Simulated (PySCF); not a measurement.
Gas-phase reaction: 3 AlHCl2 ⇌ AlH3 + Cl2 + 2 AlCl2

Energies from PySCF (xtb for GFN2), thermal terms from the rigid-rotor harmonic-oscillator model, ideal gas at 1 bar. † marks an energy on the PBE0/def2-TZVP geometry and frequencies; other levels use their own. MP2 freezes the core. 6-31G* has spherical d functions here. Open shells (unrestricted): AlCl2 (multiplicity 2); the rest are closed-shell singlets. GFN2 has no spin-polarisation term. AlHCl2, AlH3: computed as isolated molecules; such fragments, hydroxides, amides, oligomers or adducts are transient or little studied in the gas. MP2 isn't extrapolated to the basis-set limit.

| level | ΔH°(298 K), kJ |
|---|---|
| GFN2-xTB | 768 |
| HF/6-31G* | 716 |
| HF/def2-TZVP† | 704 |
| M06-2X/def2-TZVP† | 736 |
| MP2/def2-SVP† | (withheld) |
| PBE/def2-SVP | (withheld) |
| PBE0/def2-SVP† | (withheld) |
| r2SCAN/def2-TZVP† | (withheld) |
| LDA/def2-TZVP† | 736 |
| ωB97X-V/def2-TZVP† | 765 |

Q: What belongs in the gaps?

A: 
- MP2/def2-SVP†, ΔH°(298 K), kJ: 796
- PBE/def2-SVP, ΔH°(298 K), kJ: 727
- PBE0/def2-SVP†, ΔH°(298 K), kJ: 757
- r2SCAN/def2-TZVP†, ΔH°(298 K), kJ: 737
